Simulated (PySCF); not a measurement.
Level of theory: B3LYP-D3(BJ)/def2-TZVP // r2SCAN-D4/def2-SVP in PySCF. All species are isolated molecules in the gas phase. B3LYP has the VWN-RPA correlation part, as in Gaussian. 

Reference species: [W(F)6] (neutral, multiplicity 1).

| Property | Value |
|---|---|
| charge on the central atom (Mulliken) | 1.84 e |
| HOMO | -12.47 eV |
| HOMO–LUMO gap | 7.47 eV |

After one change: the charge on the central atom (Mulliken) falls by 0.61 e; the HOMO rises by 5.23 eV; the HOMO–LUMO gap falls by 2.81 eV.

Question: Which change was made? The new species is one of these.
A. [W(F)3(CH3)3]
B. [W(F)2(CH3)4]
C. [W(CH3)6]
D. [W(F)(CH3)5]

Answer: D, [W(F)(CH3)5]
